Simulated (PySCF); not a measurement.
Gas-phase reaction: 4 BHCl₂ + BCl ⇌ 2 BH₂ + 3 BCl₃

Computed with PySCF (xtb for GFN2) and rigid-rotor harmonic-oscillator thermochemistry at 1 bar. † marks an energy on the PBE0/def2-TZVP geometry and frequencies; other levels use their own. CCSD(T) freezes the core. Open shells (unrestricted): BH₂ (multiplicity 2); the rest are closed-shell singlets. GFN2 has no spin-polarisation term. CCSD(T) isn't extrapolated to the basis-set limit.

| level | ΔH°(298 K), kJ |
|---|---|
| BLYP/def2-TZVP† | 253 |
| CCSD(T)/def2-SVP† | ? |
| GFN2-xTB | 378 |
| HF/def2-TZVP† | ? |
| PBE/def2-SVP | 224 |
| PBE0/def2-TZVP | ? |
| ωB97X-V/def2-TZVP† | 240 |

Q: What belongs in the gaps?

A: 
- CCSD(T)/def2-SVP†, ΔH°(298 K), kJ: 248
- HF/def2-TZVP†, ΔH°(298 K), kJ: 166
- PBE0/def2-TZVP, ΔH°(298 K), kJ: 221
